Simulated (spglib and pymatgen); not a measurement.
Space group Pnma (No. 62); a = 8.1661 Å, b = 3.9563 Å, c = 13.7217 Å, α = β = γ = 90.00°

```json
[
 {"atom": "Nd", "site": "4c", "symmetry": ".m.", "x": "0.0945", "y": "0.2500", "z": "0.8282"},
 {"atom": "Cr", "site": "4c", "symmetry": ".m.", "x": "0.3391", "y": "0.2500", "z": "0.0512"},
 {"atom": "Se", "site": "4c", "symmetry": ".m.", "x": "0.0137", "y": "0.7500", "z": "0.3912"},
 {"atom": "Se", "site": "4c", "symmetry": ".m.", "x": "0.3423", "y": "0.2500", "z": "0.4941"},
 {"atom": "Se", "site": "4c", "symmetry": ".m.", "x": "0.1904", "y": "0.2500", "z": "0.2116"}
]
```

Q: How many optical modes are there at Γ, of which symmetry, and which show in IR and Raman spectra?

A: Point group mmm, 20 atoms in the primitive cell, 60 modes. Γ = 10Ag + 5B1g + 10B2g + 5B3g + 5Au + 10B1u + 5B2u + 10B3u. Acoustic: B1u + B2u + B3u. IR active: 9B1u + 4B2u + 9B3u. Raman active: 10Ag + 5B1g + 10B2g + 5B3g. Silent: 5Au. (Labels as in phonopy's character tables, standard setting.)

Coordinates from mp-864797 of the Materials Project (computed, not measured). By spglib and pymatgen, symprec 0.01 Å.
